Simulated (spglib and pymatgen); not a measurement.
## La$_{3}$W(ClO$_{2}$)$_{3}$: a form to analyse

This cell was written in a non-standard basis with a shifted origin.

```cif
data_Cl6La6O12W2
_chemical_formula_sum 'Cl6 La6 O12 W2'
_space_group_name_H-M_alt 'P 1'
_space_group_IT_number 1
_cell_length_a 5.44422
_cell_length_b 10.89242
_cell_length_c 9.43426
_cell_angle_alpha 115.662
_cell_angle_beta 90.000
_cell_angle_gamma 119.988
loop_
_space_group_symop_operation_xyz
  'x, y, z'
loop_
_atom_site_label
_atom_site_type_symbol
_atom_site_fract_x
_atom_site_fract_y
_atom_site_fract_z
_atom_site_occupancy
Cl1 Cl 0.44340 0.30425 0.66334 1
Cl2 Cl 0.73232 0.59317 0.09747 1
Cl3 Cl 0.87753 0.73838 0.80854 1
Cl4 Cl 0.13651 0.49736 0.61543 1
Cl5 Cl 0.42543 0.78628 0.04956 1
Cl6 Cl 0.99131 0.35216 0.90436 1
La1 La 0.77926 0.14011 0.54157 1
La2 La 0.08957 0.95042 0.17133 1
La3 La 0.59414 0.45499 0.45129 1
La4 La 0.36954 0.23039 0.94673 1
La5 La 0.27470 0.63555 0.26161 1
La6 La 0.49929 0.86014 0.76617 1
O1 O 0.04900 0.18152 0.32994 1
O2 O 0.24999 0.38251 0.22020 1
O3 O 0.92958 0.01876 0.69369 1
O4 O 0.48259 0.07177 0.01921 1
O5 O 0.81984 0.90902 0.38296 1
O6 O 0.79333 0.38251 0.22020 1
O7 O 0.61884 0.70802 0.49270 1
O8 O 0.59234 0.18152 0.32994 1
O9 O 0.38624 0.01876 0.69369 1
O10 O 0.07550 0.70802 0.49270 1
O11 O 0.93925 0.07177 0.01921 1
O12 O 0.27650 0.90902 0.38296 1
W1 W 0.85108 0.21193 0.18979 1
W2 W 0.01775 0.87860 0.52312 1
```

Q: Reduce this cell to its standard setting and name the space group.

A: Hexagonal, point group 6/m, Pearson symbol hP26; the primitive cell holds 26 atoms. Sites, in one of the equivalent choices of origin:

Space group P6₃/m (No. 176); a = b = 9.434 Å, c = 5.444 Å, α = β = 90.00°, γ = 120.00°

```csv
atom,site,symmetry,x,y,z
La,6h,m..,0.4052,0.0903,0.2500
W,2c,-6..,0.3333,0.6667,0.2500
Cl,6h,m..,0.1931,0.2410,0.2500
O,12i,1,0.1628,0.5265,0.0217
```

Coordinates from mp-23117 of the Materials Project (computed, not measured). Analysis: spglib and pymatgen, 0.01 Å.
